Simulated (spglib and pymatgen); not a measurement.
```
CELL_PARAMETERS angstrom
      5.71490     0.00000     0.00000
     -2.85745     4.94925     0.00000
      0.00000     0.00000     4.46480
ATOMIC_POSITIONS crystal
  Rh 0.00000 0.50000 0.00000
  Rh 0.50000 0.00000 0.00000
  Rh 0.50000 0.50000 0.00000
  Pb 0.66667 0.33333 0.50000
  Pb 0.33333 0.66667 0.50000
  Pb 0.00000 0.00000 0.00000
```

Give the reciprocal lattice vectors (with 2π) and the volume of the Brillouin zone.

rows in 1/Å:
```
1.0994  0.6348  0.0000
0.0000  1.2695  0.0000
0.0000  0.0000  1.4073
```

Zone volume 1.964 Å⁻³.

Reduce the Γ-centred 12×12×10 Monkhorst–Pack mesh by symmetry and time reversal: how many points are left?

114 of 1440.

Coordinates from mp-442 of the Materials Project (computed, not measured). Worked out with spglib and pymatgen to 0.01 Å.
